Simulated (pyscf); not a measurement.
`[SiH3][SH]` + `[GeH3][Br]` -> `[SiH3][S][GeH3]` + `[BrH]`, a four-centre exchange (singlet surface; H–S, Br–Ge broken, Ge–S, Br–H formed). Optimised with ωB97X-D3(BJ)/def2-SVP in PySCF. Energies in kcal/mol from the separated reactants.

Small-basis levels: PySCF, no dispersion term, spherical d functions. AM1 to PM7: differences of heats of formation from MOPAC, which are fitted to 298 K values and so differ in kind from electronic energies by zero-point and thermal terms. GFN2-xTB: tblite. Cost: rough CPU time at the saddle relative to B3LYP/6-31G*+LANL2DZ, from one job on a shared machine.

| level | barrier | reaction energy | cost |
|---|---|---|---|
| HF/3-21G | 40.5 | +9.0 | 0.1 |
| HF/6-31G*+LANL2DZ | 44.0 | +13.4 | 0.1 |
| MP2/6-31G*+LANL2DZ | 35.5 | +6.9 | 0.1 |
| BP86/6-31G*+LANL2DZ | 24.9 | +9.6 | 2 |
| B3LYP/3-21G | 27.9 | +7.6 | 1 |
| M06-2X/6-31G*+LANL2DZ | 24.5 | +10.4 | 2 |
| B3LYP/6-311+G**+LANL2DZ | 30.0 | +4.3 | 1 |
| PBE/def2-SVP | 26.0 | +6.8 | 3 |
| B3LYP/def2-SVP | 33.4 | +8.3 | 2 |
| GFN2-xTB | 22.6 | +14.8 | – |
| AM1 | 27.5 | +10.0 | – |
| PM3 | 9.1 | +18.0 | – |
| ωB97M-D3(BJ)/def2-TZVP | 30.3 | +7.3 | – |

Against the last row the barrier runs from -21.2 (PM3) to +13.7 kcal/mol (HF/6-31G*+LANL2DZ). At PM3 this geometry lies under one side, so the entry may be no barrier of that level: it is a single point on another level's saddle. ωB97M-D3(BJ)/def2-TZVP has limits of its own. On the reactant side the descent ends in a complex, 4.7 kcal/mol under the separated species and 31.7 kcal/mol under the saddle at ωB97X-D3(BJ)/def2-TZVP. On the product side the descent ends in a complex, 5.0 kcal/mol under the separated species and 25.2 kcal/mol under the saddle at ωB97X-D3(BJ)/def2-TZVP. At ωB97X-D3(BJ)/def2-TZVP the barrier from the zero used here is 27.0 kcal/mol. One saddle was located; it need not be the lowest between these sides. In the def2 sets elements up to Kr have no core potential.
